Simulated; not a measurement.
Related cells compared by their volume per atom.

Cell A: B4C (Cm), 15 atoms in the cell; this is a cell whose start was taken from, or built on, an entry of a structure database, and that this text hasn't matched to a measured one, k-point mesh 8×8×8 on the run's own vectors.
```
CELL_PARAMETERS angstrom
     -2.43711     0.00000     4.42938
     -4.38770     2.80254     0.00005
     -4.38770    -2.80254     0.00005
ATOMIC_POSITIONS crystal
  B  0.16244 0.49188 0.49188
  B  0.51537 0.50223 0.82413
  B  0.51537 0.82413 0.50223
  B  0.49519 0.49392 0.16911
  B  0.49519 0.16911 0.49392
  B  0.81924 0.30674 0.30674
  B  0.18829 0.68986 0.68986
  B  0.30528 0.30323 0.81169
  B  0.30528 0.81169 0.30323
  B  0.70083 0.69590 0.18272
  B  0.70083 0.18272 0.69590
  B  0.01110 0.00045 0.00045
  C  0.82494 0.50313 0.50313
  C  0.11868 0.12453 0.12453
  C  0.89589 0.87912 0.87912
```

Cell B: B4C (R-3m), 15 atoms in the cell; this is a cell whose start was taken from, or built on, an entry of a structure database, and that this text hasn't matched to a measured one, k-point mesh 8×8×8 on the run's own vectors.
```yaml
crystal:
  lattice:
    - [2.82135, 1.62891, 4.03632]
    - [-2.82135, 1.62891, 4.03632]
    - [0.00000, -3.25781, 4.03632]
  atoms:
    - { symbol: B, position: [0.19357, 0.69134, 0.19357] }
    - { symbol: B, position: [0.80643, 0.30866, 0.80643] }
    - { symbol: B, position: [0.69134, 0.19357, 0.19357] }
    - { symbol: B, position: [0.30866, 0.80643, 0.80643] }
    - { symbol: B, position: [0.19357, 0.19357, 0.69134] }
    - { symbol: B, position: [0.80643, 0.80643, 0.30866] }
    - { symbol: B, position: [0.00589, 0.32969, 0.00589] }
    - { symbol: B, position: [0.99411, 0.67031, 0.99411] }
    - { symbol: B, position: [0.32969, 0.00589, 0.00589] }
    - { symbol: B, position: [0.67031, 0.99411, 0.99411] }
    - { symbol: B, position: [0.00589, 0.00589, 0.32969] }
    - { symbol: B, position: [0.99411, 0.99411, 0.67031] }
    - { symbol: C, position: [0.38993, 0.38993, 0.38993] }
    - { symbol: C, position: [0.61007, 0.61007, 0.61007] }
    - { symbol: C, position: [0.50000, 0.50000, 0.50000] }
```

Plane-wave PAW calculations with the program, its default PAW set. Each column's cells are at rest at that level. No structure search was made; lower ones may exist. The meshes named are those of the closing points.

Values (Å³):

```csv
system,PBE,r2SCAN (own geometry)
A,7.26,7.22
B,7.42,7.37
```

With PBE the value of B exceeds that of A by 0.16 Å³. With r2SCAN (own geometry) the value of B exceeds that of A by 0.15 Å³.
